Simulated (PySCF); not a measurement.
Gas-phase reaction: Zn + 2 HCl ⇌ ZnCl2 + 2 H

Energies from PySCF, thermal terms from the rigid-rotor harmonic-oscillator model, ideal gas at 1 bar. † marks an energy on the PBE0/def2-TZVP geometry and frequencies; other levels use their own. Open shells (unrestricted): H (multiplicity 2); the rest are closed-shell singlets. Zn: all electrons, no relativistic terms.

ωB97X-V/def2-TZVP† gives ΔH°(298 K) = 193 kJ.

What do PBE0/def2-TZVP, HF/def2-TZVP†, PBE/def2-TZVP† give?

PBE0/def2-TZVP: 199 kJ; HF/def2-TZVP†: 108 kJ; PBE/def2-TZVP†: 217 kJ. For scale, ΔH°(298 K) is 193 kJ at this level, 212 kJ at ωB97M-V/def2-TZVP†, and runs from 45 to 262 kJ over the 19 levels computed.
